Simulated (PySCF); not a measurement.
Sn(OH)3(SiH3) (H6O3SiSn), SMILES [OH][Sn]([OH])([OH])[SiH3].

The structure is a stationary point at PBE0-D3(BJ)/def2-SVP. The structure was generated by enumeration; whether it is a known compound was not checked. The def2 effective core potentials stand for the cores of Sn; spin–orbit coupling is left out. Other conformers were not sampled.

Computed with PySCF with PBE0-D3(BJ)/def2-SVP.

Frequencies are harmonic and unscaled.

Modes within 1.5 cm⁻¹ of each other (mostly degenerate sets) share a row, with their intensities summed.

```json
[
 {"mode": "1", "ν (cm⁻¹)": "58", "IR (km/mol)": "0.0", "moving atoms (share of kinetic energy)": "H 97 %"},
 {"mode": "2–3", "ν (cm⁻¹)": "77", "IR (km/mol)": "13.9", "moving atoms (share of kinetic energy)": "O 63 %, Si 18 %, H 11 %"},
 {"mode": "4–5", "ν (cm⁻¹)": "129", "IR (km/mol)": "68.6", "moving atoms (share of kinetic energy)": "O 55 %, H 27 %, Sn 14 %"},
 {"mode": "6", "ν (cm⁻¹)": "179", "IR (km/mol)": "61.2", "moving atoms (share of kinetic energy)": "O 72 %, Sn 13 %, H 9 %"},
 {"mode": "7–8", "ν (cm⁻¹)": "204", "IR (km/mol)": "64.5", "moving atoms (share of kinetic energy)": "H 77 %, O 22 %"},
 {"mode": "9", "ν (cm⁻¹)": "297", "IR (km/mol)": "73.6", "moving atoms (share of kinetic energy)": "H 74 %, Si 17 %"},
 {"mode": "10", "ν (cm⁻¹)": "319", "IR (km/mol)": "56.4", "moving atoms (share of kinetic energy)": "Si 52 %, H 29 %, Sn 14 %"},
 {"mode": "11–12", "ν (cm⁻¹)": "495", "IR (km/mol)": "14.5", "moving atoms (share of kinetic energy)": "H 89 %, Si 9 %"},
 {"mode": "13", "ν (cm⁻¹)": "619", "IR (km/mol)": "90.6", "moving atoms (share of kinetic energy)": "O 91 %"},
 {"mode": "14–15", "ν (cm⁻¹)": "628", "IR (km/mol)": "182.4", "moving atoms (share of kinetic energy)": "O 84 %, Sn 15 %"},
 {"mode": "16", "ν (cm⁻¹)": "829", "IR (km/mol)": "44.5", "moving atoms (share of kinetic energy)": "H 91 %"},
 {"mode": "17–18", "ν (cm⁻¹)": "837", "IR (km/mol)": "197.1", "moving atoms (share of kinetic energy)": "H 91 %, O 8 %"},
 {"mode": "19", "ν (cm⁻¹)": "849", "IR (km/mol)": "200.2", "moving atoms (share of kinetic energy)": "H 90 %"},
 {"mode": "20–21", "ν (cm⁻¹)": "926", "IR (km/mol)": "88.8", "moving atoms (share of kinetic energy)": "H 97 %"},
 {"mode": "22", "ν (cm⁻¹)": "2241", "IR (km/mol)": "43.2", "moving atoms (share of kinetic energy)": "H 99 %"},
 {"mode": "23–24", "ν (cm⁻¹)": "2263", "IR (km/mol)": "116.0", "moving atoms (share of kinetic energy)": "H 96 %"},
 {"mode": "25–27", "ν (cm⁻¹)": "3876", "IR (km/mol)": "239.9", "moving atoms (share of kinetic energy)": "H 94 %"}
]
```
